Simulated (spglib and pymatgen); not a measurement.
A powder of TiBe12 is hexagonal.

Simulated powder pattern, Cu Kα, λ = 1.54184 Å (kinematic, ideal powder, no thermal factors, no anomalous dispersion; the 18 strongest lines at most, above 1 %, up to 2θ = 90°):

```tsv
2θ (°)	I/Imax (%)
12.08	100
24.29	9.5
24.30	37
27.22	74
34.63	46
36.79	9.6
42.77	33
44.58	43
44.60	18
49.76	13
49.79	51
49.80	28
51.44	13
57.66	19
63.49	10.0
73.06	8.7
79.60	14
83.46	11
```

Question: Assign Miller indices and find the cell.

Answer: Centring P, a = b = 4.229 Å, c = 7.329 Å, α = β = 90.00°, γ = 120.00°. Lines: 12.08° (0001), 24.29° (0002), 24.30° (1 0 -1 0), 27.22° (1 0 -1 1), 34.63° (1 0 -1 2), 36.79° (0003), 42.77° (1 1 -2 0), 44.58° (1 0 -1 3), 44.60° (1 1 -2 1), 49.76° (0004), 49.79° (1 1 -2 2), 49.80° (2 0 -2 0), 51.44° (2 0 -2 1), 57.66° (1 1 -2 3), 63.49° (2 0 -2 3), 73.06° (2 0 -2 4), 79.60° (2 1 -3 3), 83.46° (3 0 -3 2). The structure behind the pattern has space group P6/mmm (No. 191); the lines alone need not fix it.

The structure is the DFT-relaxed one (GGA, GGA+U or r2SCAN) of Materials Project entry mp-11280. (spglib and pymatgen; tolerance 0.01 Å.)
